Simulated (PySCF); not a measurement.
Gas-phase reaction: 5 AlHCl₂ + C₃H₄ (propyne) ⇌ 3 Al(CH₃)Cl₂ + 2 AlCl₂

Method: PySCF energies plus ideal-gas RRHO corrections (1 bar). † marks an energy on the PBE0/def2-TZVP geometry and frequencies. MP2 freezes the core. Open shells (unrestricted): AlCl₂ (multiplicity 2); the rest are closed-shell singlets. B3LYP is the form with VWN-RPA correlation. Methyl groups turn as free rotors in Al(CH₃)Cl₂. AlHCl₂, Al(CH₃)Cl₂: computed as isolated molecules; such fragments, hydroxides, amides, oligomers or adducts are transient or little studied in the gas. MP2 isn't extrapolated to the basis-set limit; its ΔH°(298 K) is -112.8 kJ in def2-SVP and -139.9 kJ in def2-TZVPP. The harmonic model lacks anharmonicity and excited electronic states, which grow with temperature; levels with a mode under 35 cm⁻¹ are left out.

ΔH° and ΔS° at 298 K: B3LYP/def2-TZVP† -123 kJ, -108 J/K; HF/def2-TZVP† -138 kJ, -108 J/K; MP2/def2-TZVPP† -140 kJ, -108 J/K; PBE/def2-TZVP† -170 kJ, -108 J/K; PBE0/def2-SVP† -175 kJ, -108 J/K.

### Question
With the heat capacities included, give log10 K (1 bar) at 500, 600, 1600, 2000, 2500 K from B3LYP/def2-TZVP†, HF/def2-TZVP†, MP2/def2-TZVPP†, PBE/def2-TZVP†, PBE0/def2-SVP†.

### Answer
| T (K) | B3LYP/def2-TZVP† | HF/def2-TZVP† | MP2/def2-TZVPP† | PBE/def2-TZVP† | PBE0/def2-SVP† |
|---|---|---|---|---|---|
| 500 | 7.1 | 8.7 | 8.9 | 12.1 | 12.5 |
| 600 | 5.0 | 6.2 | 6.4 | 9.0 | 9.5 |
| 1600 | -2.1 | -1.7 | -1.6 | -0.6 | -0.4 |
| 2000 | -3.0 | -2.6 | -2.6 | -1.8 | -1.7 |
| 2500 | -3.8 | -3.4 | -3.4 | -2.8 | -2.7 |
